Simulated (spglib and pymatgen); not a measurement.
## Ce$_{2}$Si$_{3}$Rh structure problem

A powder of Ce2Si3Rh is hexagonal.

Simulated powder pattern, Cu Kα, λ = 1.54184 Å (kinematic, ideal powder, no thermal factors, no anomalous dispersion; the 18 strongest lines at most, above 1 %, up to 2θ = 90°):

```
2θ (°)  I/Imax (%)
------  ----------
12.44          5.2
21.64          6.3
25.04           23
30.40          5.5
32.97          100
42.96           13
44.10           35
50.37          7.0
51.38          3.3
56.15           21
63.26           23
69.15          2.7
69.99          2.6
72.39          9.9
74.03           19
81.13          5.8
85.76          3.2
88.82          6.1
```

Q: Assign Miller indices and find the cell.

A: Centring P, a = b = 8.2136 Å, c = 4.2103 Å, α = β = 90.00°, γ = 120.00°. Lines: 12.44° (1 0 -1 0), 21.64° (1 1 -2 0), 25.04° (2 0 -2 0), 30.40° (1 1 -2 1), 32.97° (2 0 -2 1), 42.96° (0002), 44.10° (2 2 -4 0), 50.37° (2 0 -2 2), 51.38° (4 0 -4 0), 56.15° (4 0 -4 1), 63.26° (2 2 -4 2), 69.15° (4 0 -4 2), 69.99° (4 2 -6 0), 72.39° (2 0 -2 3), 74.03° (4 2 -6 1), 81.13° (6 0 -6 0), 85.76° (4 2 -6 2), 88.82° (4 0 -4 3). The structure behind the pattern has space group P6/mmm (No. 191); the lines alone need not fix it.

The structure is the DFT-relaxed one (GGA, GGA+U or r2SCAN) of Materials Project entry mp-31163. Analysis: spglib and pymatgen, 0.01 Å.
